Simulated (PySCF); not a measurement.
Homolysis of single bonds, series Ga SiH3-H. All species are isolated molecules in the gas phase. Strings in code marks are SMILES.

Computed with PBE-D3(BJ)/def2-TZVP // r2SCAN-D4/def2-TZVP (PySCF). 

```json
[
 {"species": "whole molecule (`[Ga]([SiH3])([SiH3])[SiH3]`)", "dipole moment (D)": "0.03"},
 {"species": "radical fragment (`[SiH3]`)", "dipole moment (D)": "0.01"},
 {"species": "radical fragment (`[SiH3][Ga][SiH3]`)", "dipole moment (D)": "[?]"},
 {"species": "whole molecule (`[SiH3][GaH][SiH3]`)", "dipole moment (D)": "0.18"},
 {"species": "radical fragment (`[SiH3][GaH]`)", "dipole moment (D)": "0.24"},
 {"species": "whole molecule (`[SiH3][GaH2]`)", "dipole moment (D)": "0.12"},
 {"species": "radical fragment (`[GaH2]`)", "dipole moment (D)": "0.20"},
 {"species": "whole molecule (`[GaH3]`)", "dipole moment (D)": "[?]"}
]
```

Problem. Fill in the missing entries.

Solution. 
- radical fragment (`[SiH3][Ga][SiH3]`), dipole moment (D): 0.19
- whole molecule (`[GaH3]`), dipole moment (D): 0.00
